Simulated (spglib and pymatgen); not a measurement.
```
CELL_PARAMETERS angstrom
      7.80256     0.00000     0.00000
     -3.90128     6.75722     0.00000
      0.00000     0.00000     3.61419
ATOMIC_POSITIONS crystal
  Hf 0.61144 0.00000 0.50000
  Hf 0.38856 0.38856 0.50000
  Hf 0.00000 0.61144 0.50000
  Hf 0.23339 0.00000 0.00000
  Hf 0.76661 0.76661 0.00000
  Hf 0.00000 0.23339 0.00000
  Co 0.00000 0.00000 0.50000
  Bi 0.33333 0.66667 0.00000
  Bi 0.66667 0.33333 0.00000
```

Q: Give the reciprocal lattice vectors (with 2π) and the volume of the Brillouin zone.

A: rows in 1/Å:
```
0.8053  0.4649  0.0000
0.0000  0.9298  0.0000
0.0000  0.0000  1.7385
```

Zone volume 1.302 Å⁻³.

Q: Reduce the Γ-centred 5×5×9 Monkhorst–Pack mesh by symmetry and time reversal: how many points are left?

A: 25 of 225.

Q: Which high-symmetry points and path would a band plot use?

A: Several could match; the one computed here: the path of Hinuma et al. (seekpath, lattice type hP2): Γ–M, M–K, K–Γ, Γ–A, A–L, L–H, H–A, L–M, H–K.

```
point      k1      k2      k3
-----  ------  ------  ------
Γ      0.0000  0.0000  0.0000
M      0.5000  0.0000  0.0000
K      0.3333  0.3333  0.0000
A      0.0000  0.0000  0.5000
L      0.5000  0.0000  0.5000
H      0.3333  0.3333  0.5000
```

The structure is the DFT-relaxed one (GGA, GGA+U or r2SCAN) of Materials Project entry mp-31383. Analysis: spglib and pymatgen, 0.01 Å.
